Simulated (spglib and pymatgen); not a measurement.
Space group P6₃/mmc (No. 194); a = b = 5.408 Å, c = 8.797 Å, α = β = 90.00°, γ = 120.00°

| atom | site | symmetry | x | y | z |
|---|---|---|---|---|---|
| Dy | 4f | 3m. | 0.3333 | 0.6667 | 0.0624 |
| Re | 2a | -3m. | 0.0000 | 0.0000 | 0.0000 |
| Re | 6h | mm2 | 0.3416 | 0.1708 | 0.2500 |

What layers does a cut along (001) meet, and what is the surface unit cell?

Surface mesh 5.408 Å × 5.408 Å, angle 120.0°, area 25.32 Å². The stacking repeats (up to a lateral shift) every 8.797 Å. Layers (atoms within 0.1 Å grouped), per mesh:

```csv
layer,height (Å),atoms,gap to next (Å)
1,0.00,Re3,1.65
2,1.65,Dy,0.55
3,2.20,Re,0.55
4,2.75,Dy,1.65
5,4.40,Re3,1.65
6,6.05,Dy,0.55
7,6.60,Re,0.55
8,7.15,Dy,1.65
```

The structure is the DFT-relaxed one (GGA, GGA+U or r2SCAN) of Materials Project entry mp-1102210. By spglib and pymatgen, symprec 0.01 Å.
